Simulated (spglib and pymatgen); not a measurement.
# Na3ErV2O8 structure problem

Space group P2₁/c (No. 14); a = 5.5749 Å, b = 9.8485 Å, c = 8.9231 Å, α = γ = 90.00°, β = 125.40°

```tsv
atom	site	symmetry	x	y	z
Na	4e	1	0.6985	0.3571	0.2081
Na	2c	-1	0.0000	0.0000	0.5000
Er	2b	-1	0.5000	0.5000	0.5000
V	4e	1	0.2059	0.1823	0.2230
O	4e	1	0.8600	0.1309	0.0318
O	4e	1	0.2681	0.0983	0.4082
O	4e	1	0.4851	0.1364	0.1960
O	4e	1	0.1986	0.3589	0.2594
```

Primitive lattice vectors (Å):
```
 5.5749   0.0000   0.0000
 0.0000   9.8485   0.0000
-5.1686   0.0000   7.2737
```

Q: Compute the reciprocal basis b1, b2, b3 (a_i·b_j = 2π δ_ij).

A: rows in 1/Å:
```
1.1271  0.0000  0.8009
0.0000  0.6380  0.0000
0.0000  0.0000  0.8638
```

Zone volume 0.6211 Å⁻³.

Q: How many irreducible k-points remain of a Γ-centred 10×5×6 mesh, with time reversal?

A: 96 of 300.

Coordinates from mp-555537 of the Materials Project (computed, not measured). By spglib and pymatgen, symprec 0.01 Å.
